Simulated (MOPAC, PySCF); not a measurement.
CH₆O₂Si, SMILES `CO[SiH2]O` (C–O–Si–O torsion -165°, O–Si–O–H torsion 55°), neutral singlet in the gas phase. 

Z-matrix (Å, degrees):
```
O
C 1 1.4180
H 2 1.0900 1 108.16
H 2 1.0940 3 108.61 1 -120.61
H 2 1.0951 3 108.67 4 -118.12
Si 1 1.6415 2 124.87 3 165.14
O 6 1.6388 1 108.90 2 -165.34
H 7 0.9605 6 118.31 1 55.25
H 6 1.4765 7 105.25 8 175.80
H 6 1.4860 9 110.42 7 -121.43
```
Charge 0, multiplicity 1.

All levels are single points at this geometry (B3LYP-D3(BJ)/def2-TZVP); Pople sets use spherical d functions. Orbital energies aren't observables, and empty levels follow the basis.

B3LYP/6-311+G** in PySCF gives dipole (D) = 2.14.

Question: Estimate the dipole (D) from each of these levels: PBE-D3(BJ)/def2-TZVP in PySCF; ωB97X-D3(BJ)/def2-TZVP in PySCF; B3LYP/LANL2DZ in PySCF; BP86/6-31G* in PySCF; SVWN5/6-31G* in PySCF; HF/6-31G* in PySCF; HF/STO-3G in PySCF; PM3 in MOPAC.

Answer: 
```
level                            dipole (D)
-------------------------------  ----------
PBE-D3(BJ)/def2-TZVP in PySCF          1.79
ωB97X-D3(BJ)/def2-TZVP in PySCF        1.93
B3LYP/LANL2DZ in PySCF                 2.73
BP86/6-31G* in PySCF                   1.90
SVWN5/6-31G* in PySCF                  1.94
HF/6-31G* in PySCF                     2.27
HF/STO-3G in PySCF                     1.60
PM3 in MOPAC                           1.65
```
